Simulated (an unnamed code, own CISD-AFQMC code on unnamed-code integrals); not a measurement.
H2B, SMILES `[BH2-]` (near-degenerate triplet) (charge -1, multiplicity 3). This triplet lies within 0.05 eV of the relaxed singlet at the level composite: frozen-core CCSD(T) with HF/aug-cc-pV5Z and the correlation energy extrapolated as X^-3 from aug-cc-pVQZ and aug-cc-pV5Z, plus phaseless AFQMC minus CCSD(T) in aug-cc-pVTZ // PBE0-D3(BJ)/def2-TZVPD (unnamed code).

Cartesian coordinates (Å):
```xyz
3

B     -0.0012     0.3474     0.0000
H     -1.0905    -0.1775     0.0000
H      1.0917    -0.1700     0.0000
```
Charge -1, spin multiplicity 3.

Frozen-core correlation energies in aug-cc-pVTZ at a geometry from PBE0-D3(BJ)/def2-TZVPD, on an HF energy of -25.74513 Ha (<S^2> = 2.01). Wave-function levels are from the unnamed code, the walk from an own CISD-AFQMC code on the unnamed code integrals (time step 0.005/Ha, trial state from CCSD amplitudes, largest double 0.04).

| level | correlation energy (mHa) |
|---|---|
| MP2 | -104.3 |
| CCSD | -123.1 |
| CCSD(T) | -127.1 |

Q: What correlation energy does phaseless AFQMC give, and where does it lie among these levels?

A: -127.4 ± 0.1 mHa (one standard error). AFQMC minus each level: MP2 -23.1 mHa, CCSD -4.4 mHa, CCSD(T) -0.3 mHa.
